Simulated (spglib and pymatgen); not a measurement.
## Lu$_{2}$B$_{6}$Os in Pbam

```cif
data_B24Lu8Os4
_chemical_formula_sum 'Lu8 B24 Os4'
_space_group_name_H-M_alt 'Pbam'
_space_group_IT_number 55
_space_group_name_Hall '-P 2 2ab'
_cell_length_a 9.03292
_cell_length_b 11.39971
_cell_length_c 3.59854
_cell_angle_alpha 90.000
_cell_angle_beta 90.000
_cell_angle_gamma 90.000
loop_
_atom_site_label
_atom_site_type_symbol
_atom_site_symmetry_multiplicity
_atom_site_Wyckoff_symbol
_atom_site_fract_x
_atom_site_fract_y
_atom_site_fract_z
_atom_site_occupancy
Lu1 Lu 4 g 0.32060 0.41390 0.00000 1
Lu2 Lu 4 g 0.44540 0.12640 0.00000 1
B1 B 4 h 0.05430 0.06620 0.50000 1
B2 B 4 h 0.24980 0.07890 0.50000 1
B3 B 4 h 0.29320 0.23330 0.50000 1
B4 B 4 h 0.13230 0.31500 0.50000 1
B5 B 4 h 0.48310 0.28700 0.50000 1
B6 B 4 h 0.10840 0.46980 0.50000 1
Os1 Os 4 g 0.13870 0.17870 0.00000 1
```

Problem. Do the factor-group analysis of the Γ-point phonons.

Solution. Point group mmm, 36 atoms in the primitive cell, 108 modes. Γ = 18Ag + 18B1g + 9B2g + 9B3g + 9Au + 9B1u + 18B2u + 18B3u. Acoustic: B1u + B2u + B3u. IR active: 8B1u + 17B2u + 17B3u. Raman active: 18Ag + 18B1g + 9B2g + 9B3g. Silent: 9Au. (Labels as in phonopy's character tables, standard setting.)

Coordinates from mp-1199915 of the Materials Project (computed, not measured). By spglib and pymatgen, symprec 0.01 Å.
